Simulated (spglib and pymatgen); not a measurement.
YbAg structure problem

YbAg: cubic, a = 3.6438 Å, b = 3.6438 Å, c = 3.6438 Å, α = 90.00°, β = 90.00°, γ = 90.00°.

Problem. Compute d for (010) and (3 -1 3) and their interplanar angle.

Solution. d(010) = 3.644 Å, d(3 -1 3) = 0.836 Å, angle between normals 103.3°; both lie in the zone [1 0 -1].

Problem. Give the spacings of the planes (2 -2 3) and (1 1 -1) and the angle between them.

Solution. d(2 -2 3) = 0.884 Å, d(1 1 -1) = 2.104 Å, angle between normals 114.8°; both lie in the zone [-1 5 4].

Problem. Give the spacings of the planes (1 -1 1) and (121) and the angle between them.

Solution. d(1 -1 1) = 2.104 Å, d(121) = 1.488 Å, angle between normals 90.0°; both lie in the zone [-1 0 1].

Coordinates from mp-2266 of the Materials Project (computed, not measured). (spglib and pymatgen; tolerance 0.01 Å.)
